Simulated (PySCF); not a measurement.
One ligand Y is varied and pulled off as a radical: Zn(NH2)1–Y. Gas-phase values, no solvent. One relaxed conformer stands for each flexible species; it need not be the lowest. Multiplicities are imposed; where one is given, others were not computed. Quantity: electronic energy of homolysis of the metal–ligand bond (relaxed doublet parts, no counterpoise, zero-point or spin–orbit term). Level 1: PBE-D3(BJ)/def2-TZVP // TPSS-D3(BJ)/def2-SVP (PySCF). Level 2: TPSSh-D3(BJ)/def2-TZVP // TPSS-D3(BJ)/def2-SVP (PySCF).

| case | level 1 (kcal/mol) | level 2 (kcal/mol) |
|---|---|---|
| N(CH3)2: [Zn(NH2)(N(CH3)2)] | 67.7 | 66.2 |
| CH3: [Zn(NH2)(CH3)] | 76.0 | 72.8 |
| SH: [Zn(NH2)(SH)] | 86.6 | 85.5 |
| Br: [Zn(NH2)(Br)] | 96.3 | withheld |
| OH: [Zn(NH2)(OH)] | 102.1 | 97.8 |
| Cl: [Zn(NH2)(Cl)] | 106.0 | 105.7 |
| F: [Zn(NH2)(F)] | 127.1 | 122.3 |

Question: Fit level 2 = a + b·x to the 6 complete rows by least squares, with x = level 1 in kcal/mol. Give a, b and the rms residual, and predict the withheld value.

Answer: Means of the 6 rows: x̄ = 94.25, ȳ = 91.717 kcal/mol. Σ(x − x̄)² = 2375.3 and Σ(x − x̄)(y − ȳ) = 2287, so b = 0.963 and a = ȳ − b·x̄ = 0.95 kcal/mol. The rms residual is 1.50 kcal/mol. At x = 96.3 the line gives 93.7 kcal/mol. The run for Br: [Zn(NH2)(Br)] gave 96.9 kcal/mol, so the line is off by 3.2 kcal/mol, more than twice the rms residual.

Codes: PySCF.
